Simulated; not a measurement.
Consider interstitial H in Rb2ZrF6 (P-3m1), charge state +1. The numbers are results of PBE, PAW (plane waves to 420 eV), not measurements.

Settings of the input:

Input for a build of the program from before 0.2:
```yaml
basis:
  ecutwfc: 420
  ecutrho_ratio: 4
  xc_grid: 2
kpoints:
  mp_grid: { grid: [1, 1, 1] }
hamiltonian:
  xc: pbe
  dispersion: none
  pseudopotentials: { kind: paw }
total_charge: 1
scf:
  occupations: { method: fermi_dirac, width: 0.01 }
  n_bands: 310
  lower_state_search: "off"
neb:
  images: 5
  f_tol: 0.05
  max_iterations: 50
  parallel_images: "off"
  order_check: false
```

End of the output, shortened:

```
SCF 241 converged in 2 iterations: F = -124681.964269 eV  dr2 = 6.90e-8
SCF 242 converged in 3 iterations: F = -124682.402567 eV  dr2 = 9.13e-10
NEB iter  48: max|band force component| = 1.259e-1 eV/Å  barrier→ = 0.5024 eV  barrier← = 0.5024 eV  CI = image 4  Δτ_max = 0.1015 Å  (32 SCF iters)
SCF 243 converged in 9 iterations: F = -124682.228443 eV  dr2 = 2.92e-8
SCF 244 converged in 9 iterations: F = -124682.337927 eV  dr2 = 6.63e-8
SCF 245 converged in 9 iterations: F = -124682.319441 eV  dr2 = 2.54e-8
SCF 246 converged in 3 iterations: F = -124681.964269 eV  dr2 = 9.67e-8
SCF 247 converged in 3 iterations: F = -124682.402563 eV  dr2 = 5.71e-9
NEB iter  49: max|band force component| = 1.104e-1 eV/Å  barrier→ = 0.5024 eV  barrier← = 0.5024 eV  CI = image 4  Δτ_max = 0.1020 Å  (33 SCF iters)
SCF 248 converged in 9 iterations: F = -124682.236463 eV  dr2 = 4.81e-8
SCF 249 converged in 10 iterations: F = -124682.313084 eV  dr2 = 1.12e-8
SCF 250 converged in 9 iterations: F = -124682.313271 eV  dr2 = 5.03e-8
SCF 251 converged in 3 iterations: F = -124681.964269 eV  dr2 = 4.10e-8
SCF 252 converged in 3 iterations: F = -124682.402565 eV  dr2 = 1.53e-9
NEB iter  50: max|band force component| = 1.583e-1 eV/Å  barrier→ = 0.5024 eV  barrier← = 0.5024 eV  CI = image 4  Δτ_max = 0.0503 Å  (34 SCF iters)
Free energy (F): -124682.402565 eV
Harris-Foulkes:  -124682.402565 eV  (|F-HF|=9.75e-10)
Internal energy: -124682.402565 eV  (E = F + TS)
E sigma→0 (E₀):  -124682.402565 eV
Fermi energy:    4.445277 eV
  max |Σ_I F_I| component: 3.03e-5 eV/Å
  band table: 310 bands, the self-consistency loop's own, not solved further and not probed for missing levels
```

Task: The run ended here. Did the program accept it as a result?

Result: No. It said: NEB band did not converge after 50 iterations: max|band force component| = 1.58e-1 eV/Å (threshold 5.0e-2); raise `neb.max_iterations` in a new run, which can start from the last band evaluated (`neb.initial_path`, with `crystal.atoms` and `neb.final_atoms` set to its first and last images), add images, or start from endpoints closer to local minima.
